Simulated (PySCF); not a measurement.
Gas-phase reaction: 2 CH3CN ⇌ N2 + 2 C2H3 (vinyl)

Method: PySCF energies (xtb for GFN2) plus ideal-gas RRHO corrections (1 bar). Table values come from the NASA 1993 polynomials. † marks an energy on the PBE0/def2-TZVP geometry and frequencies; other levels use their own. 6-31G* has spherical d functions here. Open shells (unrestricted): C2H3 (vinyl) (multiplicity 2); the rest are closed-shell singlets. GFN2 has no spin-polarisation term. B3LYP is the form with VWN-RPA correlation. For this reaction the table lies outside the span of B3LYP, M06-2X, PBE0, r2SCAN, ωB97M-V, ωB97X-V in their largest bases here; which side is off was not settled. The harmonic model lacks anharmonicity and excited electronic states, which grow with temperature; levels with a mode under 35 cm⁻¹ are left out. The table's entry may be an old estimate for CH3CN, C2H3 (vinyl) (not checked at source).

ΔH° and ΔS° at 298 K: table 471 kJ, 173 J/K; B3LYP/6-31G* 455 kJ, 174 J/K; BLYP/def2-TZVP† 421 kJ, 174 J/K; GFN2-xTB 729 kJ, 175 J/K.

With the heat capacities included, give log10 K at 500, 800, 1200, 1400, 1600 K for each.


```tsv
T (K)	table	B3LYP/6-31G*	BLYP/def2-TZVP†	GFN2-xTB
500	-40.1	-38.4	-34.8	-67.0
800	-21.6	-20.5	-18.2	-38.3
1200	-11.3	-10.5	-9.0	-22.3
1400	-8.4	-7.6	-6.4	-17.8
1600	-6.2	-5.5	-4.4	-14.4
```
Ten kJ in ΔG° is worth 1.04 decades in K at 500 K and 0.33 at 1600 K. Holding ΔH° and ΔS° at their 298 K values would give -6.4 (table), -5.8 (B3LYP/6-31G*), -4.6 (BLYP/def2-TZVP†) at 1600 K.
